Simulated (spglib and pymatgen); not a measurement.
```cif
data_MgS4Zn3
_chemical_formula_sum 'Mg1 Zn3 S4'
_space_group_name_H-M_alt 'P-43m'
_space_group_IT_number 215
_space_group_name_Hall 'P -4 2 3'
_cell_length_a 5.45480
_cell_length_b 5.45480
_cell_length_c 5.45480
_cell_angle_alpha 90.000
_cell_angle_beta 90.000
_cell_angle_gamma 90.000
loop_
_atom_site_label
_atom_site_type_symbol
_atom_site_symmetry_multiplicity
_atom_site_Wyckoff_symbol
_atom_site_fract_x
_atom_site_fract_y
_atom_site_fract_z
_atom_site_occupancy
Mg1 Mg 1 b 0.50000 0.50000 0.50000 1
Zn1 Zn 3 d 0.00000 0.00000 0.50000 1
S1 S 4 e 0.24367 0.24367 0.24367 1
```

**Question.** List the strongest reflections for Cu Kα radiation (λ = 1.54184 Å).

**Answer.** Simulated powder pattern, Cu Kα, λ = 1.54184 Å (kinematic, ideal powder, no thermal factors, no anomalous dispersion; the 30 strongest lines at most, above 1 %, up to 2θ = 90°):

| 2θ (°) | d (Å) | I/Imax (%) | hkl |
|---|---|---|---|
| 16.25 | 5.455 | 9.5 | (100) |
| 23.06 | 3.857 | 6.7 | (110) |
| 28.34 | 3.149 | 100 | (111) |
| 32.84 | 2.727 | 7.7 | (200) |
| 36.84 | 2.439 | 3.2 | (210) |
| 40.51 | 2.227 | 3.3 | (211) |
| 47.12 | 1.929 | 63 | (220) |
| 50.17 | 1.818 | 2.2 | (221)+(300) |
| 53.09 | 1.725 | 1.4 | (310) |
| 55.90 | 1.645 | 41 | (311) |
| 58.63 | 1.575 | 2.2 | (222) |
| 61.27 | 1.513 | 1.5 | (320) |
| 63.85 | 1.458 | 1.6 | (321) |
| 68.85 | 1.364 | 9.4 | (400) |
| 76.05 | 1.251 | 15 | (331) |
| 78.40 | 1.220 | 2.4 | (420) |
| 87.64 | 1.113 | 20 | (422) |

Coordinates from mp-1120718 of the Materials Project (computed, not measured). (spglib and pymatgen; tolerance 0.01 Å.)
